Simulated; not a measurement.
composition LaCl3, cell La16Cl48, held well above this temperature first [in the run: it was liquid; mean temperature 1293 K (target 1220 K); density 2.90 g/cm³; Γ point only, which a denser mesh shifts by 0.0 GPa in pressure and 0.00 eV/Å in forces]. The atoms began on random sites, so units and networks may differ from a laboratory melt's.

Problem. Sketch as numbers the mass-weighted velocity spectrum (vibrational or phonon density of states, unit area over THz) that r2SCAN run with an electronic-structure code gives.

Solution. 
```csv
f (THz),total,Cl,La
0.5,0.13,0.081,0.053
1.7,0.16,0.11,0.054
2.9,0.14,0.11,0.037
4.1,0.13,0.10,0.025
5.3,0.11,0.092,0.013
6.5,0.075,0.065,0.010
7.7,0.055,0.047,0.008
8.9,0.024,0.021,0.003
10.0,0.011,0.009,0.002
11.2,0.004,0.003,0.001
12.4,0.002,0.001,0.000
```
Each row is the mean over a bin 1.2 THz wide; the run resolves 1.1 THz.
